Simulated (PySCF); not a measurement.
Gas-phase reaction: 2 C2H6 ⇌ 3 H2 + 2 C2H3 (vinyl)

Computed with PySCF and rigid-rotor harmonic-oscillator thermochemistry at 1 bar. Table values come from the NASA 1993 polynomials. † marks an energy on the PBE0/def2-TZVP geometry and frequencies; other levels use their own. 6-31G* has spherical d functions here. Open shells (unrestricted): C2H3 (vinyl) (multiplicity 2); the rest are closed-shell singlets. B3LYP is the form with VWN-RPA correlation. The harmonic model lacks anharmonicity and excited electronic states, which grow with temperature; levels with a mode under 35 cm⁻¹ are left out. Internal rotation in C2H6 is treated as a harmonic vibration of one conformer, which makes the entropy rough. The table's entry may be an old estimate for C2H3 (vinyl) (not checked at source).

| level | ΔH°(298 K), kJ | minus table | ΔG°(1600 K), kJ |
|---|---|---|---|
| table | 767.2 | - | 71.4 |
| B3LYP/6-31G* | 775.5 | 8.3 | 72.8 |
| B3LYP/def2-TZVP† | 729.6 | -37.6 | 29.0 |
| BLYP/def2-TZVP† | 684.4 | -82.8 | -16.2 |
| M06-2X/def2-TZVP† | 761.7 | -5.5 | 61.1 |
| PBE/def2-SVP | 792.8 | 25.6 | 90.6 |
| PBE0/def2-SVP† | 823.8 | 56.6 | 123.1 |
| PBE0/def2-TZVP | 786.7 | 19.5 | 86.1 |
